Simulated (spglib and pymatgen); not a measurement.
**CeTlCd: a form to analyse**

A powder of CeTlCd is hexagonal.

Simulated powder pattern, Co Kα, λ = 1.79026 Å (kinematic, ideal powder, no thermal factors, no anomalous dispersion; the 18 strongest lines at most, above 1 %, up to 2θ = 90°):

```csv
2θ (°),I/Imax (%)
27.74,14
29.52,12
38.03,100
41.19,95
50.39,3.2
51.29,3.1
51.49,16
57.30,31
61.28,10
67.04,3.0
67.80,1.5
72.98,31
75.07,17
76.52,33
82.51,1.9
82.66,4.5
89.42,12
```

Question: Assign Miller indices and find the cell.

Answer: Centring P, a = 5.0894 Å, b = 5.0894 Å, c = 7.0258 Å, α = 90.00°, β = 90.00°, γ = 120.00°. Lines: 27.74° (1 0 -1 1), 29.52° (0002), 38.03° (1 0 -1 2), 41.19° (1 1 -2 0), 50.39° (2 0 -2 1), 51.29° (1 0 -1 3), 51.49° (1 1 -2 2), 57.30° (2 0 -2 2), 61.28° (0004), 67.04° (2 1 -3 1), 67.80° (2 0 -2 3), 72.98° (2 1 -3 2), 75.07° (3 0 -3 0), 76.52° (1 1 -2 4), 82.51° (2 1 -3 3), 82.66° (3 0 -3 2), 89.42° (2 2 -4 0). The structure behind the pattern has space group P6₃/mmc (No. 194); the lines alone need not fix it.

Coordinates from mp-1018668 of the Materials Project (computed, not measured). Analysis: spglib and pymatgen, 0.01 Å.
